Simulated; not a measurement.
Job for the program: R-PBE0/def2-TZVPP on C3H8O2 (SMILES COCCO).

Input for the program:
```yaml
crystal:
  periodic: [false, false, false]
  atoms:
    - {symbol: C, position_ang: [-1.80022663, 0.46849028, -0.50611843]}
    - {symbol: O, position_ang: [-0.56488704, 0.44628071, -1.19191351]}
    - {symbol: C, position_ang: [0.43903123, -0.32858155, -0.56489516]}
    - {symbol: C, position_ang: [1.13535610, 0.41118076, 0.57456651]}
    - {symbol: O, position_ang: [2.19146850, -0.36492250, 1.12820170]}
    - {symbol: H, position_ang: [-2.50034602, 1.02415087, -1.12797385]}
    - {symbol: H, position_ang: [-2.18668892, -0.54773392, -0.35555578]}
    - {symbol: H, position_ang: [-1.72988296, 0.96339979, 0.46883409]}
    - {symbol: H, position_ang: [1.17568951, -0.57118930, -1.33201451]}
    - {symbol: H, position_ang: [0.01628134, -1.27477608, -0.19333442]}
    - {symbol: H, position_ang: [0.41534028, 0.70380605, 1.34709063]}
    - {symbol: H, position_ang: [1.59453762, 1.32050065, 0.18685686]}
    - {symbol: H, position_ang: [1.81432703, -1.13545484, 1.56625590]}
basis:
  gaussian:
    orbitals: def2-TZVPP
hamiltonian:
  xc: {name: PBE0}
scf: {lower_state_search: off}
```

The head of its log:

```
WARN dft: RAYON_NUM_THREADS=1 ignored (pool sized by the plan → 1); use --threads N
Functional definition: PBE0
these checks for a lower state are left out or cut short: stability, starts, cluster_reference, orbital_swaps, neighbouring_geometries, increment
integrals: 0.18 GiB planned
1314 factors; their error is unknown
mean field: 1.64 GiB planned
mean field evaluation 1: about -7322.0641 eV, gradient 6.1e1 eV
mean field evaluation 2: about -7318.9290 eV, gradient 7.4e1 eV
```

Problem. Give the final energy of this run.

Solution. -269.3557 hartree.
